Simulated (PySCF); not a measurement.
Gas-phase reaction: 3 C₄H₆ (butadiene) = 5 C₂H₂ (acetylene) + 2 CH₄

Computed with PySCF and rigid-rotor harmonic-oscillator thermochemistry at 1 bar. The comparison is the NASA 1993 polynomial table, which mixes measured and estimated data. † marks an energy on the PBE0/def2-TZVP geometry and frequencies; other levels use their own. CCSD(T) freezes the core. 6-31G* has spherical d functions here. All species are closed-shell singlets. B3LYP is the form with VWN-RPA correlation. CCSD(T) isn't extrapolated to the basis-set limit; its ΔH°(298 K) is 703.5 kJ in def2-SVP and 661.6 kJ in def2-TZVPP. The harmonic model lacks anharmonicity and excited electronic states, which grow with temperature; levels with a mode under 35 cm⁻¹ are left out. Internal rotation in C₄H₆ (butadiene) is treated as a harmonic vibration of one conformer, which makes the entropy rough.

```tsv
level	ΔH°(298 K), kJ	minus table	ΔG°(1400 K), kJ
table	661.8	-	-99.3
B3LYP/6-31G*	760.8	99.0	-36.4
BLYP/def2-TZVP†	618.9	-42.9	-162.7
CCSD(T)/def2-SVP†	703.5	41.7	-78.2
HF/6-31G*	677.4	15.6	-96.2
M06-2X/def2-TZVP†	675.1	13.3	-106.5
PBE/def2-TZVP†	745.8	84.0	-35.8
PBE0/def2-SVP†	843.3	181.5	61.7
PBE0/def2-TZVP	773.6	111.8	-8.0
r2SCAN/def2-TZVP†	752.1	90.3	-29.5
ωB97X-V/def2-TZVP†	724.9	63.1	-56.8
```
